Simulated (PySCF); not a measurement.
Gas-phase reaction: SnH₄ + 3 SnO₂ = Sn₂O₂ + 2 Sn(OH)₂

Computed with PySCF and rigid-rotor harmonic-oscillator thermochemistry at 1 bar. † marks an energy on the PBE0/def2-TZVP geometry and frequencies; other levels use their own. MP2 freezes the core. All species are closed-shell singlets. Sn: scalar-relativistic def2 core potential, no spin-orbit coupling. SnO₂, Sn₂O₂, Sn(OH)₂: computed as isolated molecules; such fragments, hydroxides, amides, oligomers or adducts are transient or little studied in the gas. MP2 isn't extrapolated to the basis-set limit.

ωB97X-V/def2-TZVP† gives ΔH°(298 K) = -1308 kJ.

What do MP2/def2-TZVPP†, PBE0/def2-TZVP, PBE/def2-SVP give?

MP2/def2-TZVPP†: -1218 kJ; PBE0/def2-TZVP: -1283 kJ; PBE/def2-SVP: -1221 kJ. For scale, ΔH°(298 K) is -1308 kJ at this level, -1344 kJ at ωB97M-V/def2-TZVP†, and runs from -1515 to -1152 kJ over the 18 levels computed.
